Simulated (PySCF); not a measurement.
Ligand exchange on a metal centre used in film growth or etching (Nb Cl-OH). All species are isolated molecules in the gas phase. One relaxed conformer stands for each flexible species; it need not be the lowest.

The LUMO from two functionals at the same geometries (BP86-D3(BJ)/def2-SVP), both in PySCF: PBE-D3(BJ)/def2-TZVP and B3LYP-D3(BJ)/def2-TZVP. B3LYP has the VWN-RPA correlation part, as in Gaussian. 

```csv
species,B3LYP-D3(BJ)/def2-TZVP (eV)
0 of 5 Cl replaced by OH,-4.62
2 of 5 Cl replaced by OH ([Nb(Cl)3(OH)2]),-3.06
3 of 5 Cl replaced by OH,-2.72
4 of 5 Cl replaced by OH ([Nb(Cl)(OH)4]),-2.74
5 of 5 Cl replaced by OH,-1.99
```

What does PBE-D3(BJ)/def2-TZVP give for each?


- 0 of 5 Cl replaced by OH: -5.03
- 2 of 5 Cl replaced by OH ([Nb(Cl)3(OH)2]): -3.46
- 3 of 5 Cl replaced by OH: -3.21
- 4 of 5 Cl replaced by OH ([Nb(Cl)(OH)4]): -3.25
- 5 of 5 Cl replaced by OH: -2.52
Over these rows, drawn at random from the members with no instability flagged (it was tested for open shells, ions and some series alone), PBE minus B3LYP-D3(BJ): mean -0.47 eV, from -0.52 eV to -0.41 eV.
